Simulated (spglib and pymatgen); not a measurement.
# NaGa(SO4)2 in C2/m

Space group C2/m (No. 12); a = 7.9958 Å, b = 5.1655 Å, c = 7.2976 Å, α = γ = 90.00°, β = 92.84°

```
atom  site  symmetry       x       y       z
----  ----  --------  ------  ------  ------
Na      2c       2/m  0.5000  0.5000  0.5000
Ga      2a       2/m  0.0000  0.0000  0.0000
S       4i         m  0.3645  0.0000  0.2148
O       4i         m  0.2913  0.0000  0.3921
O       8j         1  0.4747  0.2362  0.1990
O       4i         m  0.2420  0.0000  0.0542
```

How many optical modes are there at Γ, of which symmetry, and which show in IR and Raman spectra?

Point group 2/m, 12 atoms in the primitive cell, 36 modes. Γ = 9Ag + 6Bg + 8Au + 13Bu. Acoustic: Au + 2Bu. IR active: 7Au + 11Bu. Raman active: 9Ag + 6Bg. Silent: none. (Labels as in phonopy's character tables, standard setting.)

Coordinates from mp-1210086 of the Materials Project (computed, not measured). Worked out with spglib and pymatgen to 0.01 Å.
